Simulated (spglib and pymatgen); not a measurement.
Space group I-43d (No. 220); a = 9.166 Å, b = 9.166 Å, c = 9.166 Å, α = 90.00°, β = 90.00°, γ = 90.00°

```
atom  site  symmetry       x       y       z
----  ----  --------  ------  ------  ------
Dy     16c       .3.  0.1782  0.1782  0.1782
Sb     12b      -4..  0.1250  0.5000  0.2500
```

**Question.** List all atoms of the conventional cell.

**Answer.** 28 atoms, in fractional coordinates:

```csv
atom,x,y,z
Dy,0.0718,0.4282,0.5718
Dy,0.0718,0.5718,0.9282
Dy,0.1782,0.1782,0.1782
Dy,0.1782,0.8218,0.3218
Dy,0.3218,0.1782,0.8218
Dy,0.3218,0.8218,0.6782
Dy,0.4282,0.4282,0.4282
Dy,0.4282,0.5718,0.0718
Dy,0.5718,0.0718,0.4282
Dy,0.5718,0.9282,0.0718
Dy,0.6782,0.3218,0.8218
Dy,0.6782,0.6782,0.6782
Dy,0.8218,0.3218,0.1782
Dy,0.8218,0.6782,0.3218
Dy,0.9282,0.0718,0.5718
Dy,0.9282,0.9282,0.9282
Sb,0.0000,0.2500,0.8750
Sb,0.0000,0.7500,0.6250
Sb,0.1250,0.5000,0.2500
Sb,0.2500,0.1250,0.5000
Sb,0.2500,0.8750,0.0000
Sb,0.3750,0.5000,0.7500
Sb,0.5000,0.2500,0.1250
Sb,0.5000,0.7500,0.3750
Sb,0.6250,0.0000,0.7500
Sb,0.7500,0.3750,0.5000
Sb,0.7500,0.6250,0.0000
Sb,0.8750,0.0000,0.2500
```

Coordinates from mp-1927 of the Materials Project (computed, not measured). By spglib and pymatgen, symprec 0.01 Å.
